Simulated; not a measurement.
# The potential step between two gates: 2H-WS2 under Ta2COF MXene, AB

Two oppositely charged gates put a neutral stack in a displacement field D. The voltage between them is D/ε₀ times an electrical distance, shorter than the real one because the stack screens.

Set-up. Plane waves with PAW datasets (the program's set soft_2), PBE-D3(BJ); isolated slab, charged sheets 6 Å from the outer atoms behind model barriers, atoms held. Voltages count from the uncharged case.

```tsv
run	D/ε₀ (V/nm)	step in an electron's potential, upper less lower gate (eV)
run 1	−3.619	−4.326
run 2	−1.810	−2.161
run 3	0.000	0.000
run 4	1.810	2.143
run 5	3.619	4.244
run 6	5.428	?
```

**Question.** What value belongs in the row marked “?”, and how far can the other rows tell?

A least-squares line through the 5 rows shown has slope 1.1850 and intercept −0.0200; no row lies more than 0.025 eV off it. The size of the slope, 1.185 nm, is the electrical distance; the sheets are 2.274 nm apart, and screening reaches beyond the outer atoms. At 5.428 it gives 1.1850 × 5.428 + (−0.0200) = 6.412 eV, beyond the rows fitted. Rounding and scatter of the rows alone allow about ±0.037 eV there.

The run itself gives 6.247 eV: a miss of −0.165 eV, or 2.6 % of the value. Screening changes with the field.

**Limits.** The gates are model sheets, not atoms. Spin-orbit coupling is left out, which changes the bands of elements this heavy.

Measured cost of this study's runs, whether or not they are used above (PBE-D3(BJ), Ta2WCS2OF, 8 atoms, cutoff 420 eV), all on 4 threads of AMD EPYC 9R45 (Zen 5), shared host:

| run | k-mesh | runs | wall time |
| --- | --- | --- | --- |
| cell relaxation | 12×12×1 | 1 | 2.1 min |
| SCF, bands and DOS | 30×30×1 | 3 | 77 to 87 s each |
| SCF and bands | 30×30×1 | 3 | 72 to 82 s each |

[Logs are printed without paths, hosts, clocks, repeated set-up lines and the standing remarks that a program may print on its own settings, such as how far it seeks lower states.]
